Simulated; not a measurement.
# What a tighter setting buys: vacuum between outermost atoms (Å), a (100) slab of AgCl (cut from a parent of space group no. 225; 4 atoms in the cell)

```
AgCl
1.0
    3.82782     0.00000     0.00000
   -3.82782     3.82782     0.00000
    0.00000     0.00000    14.77270
Ag Cl
2 2
Direct
  0.00000   0.00000   0.59384
  0.00000   0.50000   0.40615
  0.00000   0.00000   0.40615
  0.00000   0.50000   0.59384
```

Method of the run: PBE, PAW files (plane waves).

Base settings: kpoints.mp_grid.grid = 12 12 1; hamiltonian.xc = pbe; hamiltonian.pseudopotentials = {kind: paw} (the program's default PAW files); scf.occupations.method = gaussian; scf.occupations.width = 0.0147 Ry.

Misses are taken against the tightest run, 28.0, which need not be fully converged itself. The energy is the free energy per atom.

The count of work is k-points × plane waves × bands × iterations; it is no time, and leaves out set-up, grids and terms that scale otherwise. 

The starting cell comes from a database of computed structures (which also holds hypothetical and non-ambient phases and stackings), without a prior relaxation at this level. The slab is cut from that crystal, and its faces are unrelaxed. Its lattice was rescaled in the plane by a random factor within 2.5 % of one. Spin polarisation is off, though cut faces can carry moments; a gap of a slab can lie between surface states.

```tsv
vacuum between outermost atoms (Å)	energy less reference (meV/atom)	largest difference in the force on any atom (eV/Å)	count of work / reference
3.0	-236.56	0.195	0.19
4.0	-84.02	0.129	0.22
5.0	-25.30	0.043	0.25
6.0	-7.23	0.014	0.32
8.0	-0.49	0.001	0.35
10.0	-0.03	0.000	0.41
12.0	0.00	0.000	0.48
15.0	0.00	0.000	0.58
18.0	0.00	0.000	0.67
22.0	0.00	0.000	0.80
28.0	0.00	0.000	1.0
```

Coarsest setting among those run that, with all tighter ones, holds the energy within 20 meV/atom of the reference: 6.0, off by 7.2 meV/atom; it needs 0.32 of the reference's count of work.

Coarsest setting among those run that, with all tighter ones, holds the energy within 5 meV/atom of the reference: 8.0, off by 0.49 meV/atom; it needs 0.35 of the reference's count of work.

The step from 5.0 to 18.0: it takes the miss in the energy from 25 to 0.00 meV/atom, for 2.6 times the count of work.

Left out of this page: 1 run of the series outside the window shown, repeating another row's setting, or not comparable.

Keys are those of the program.
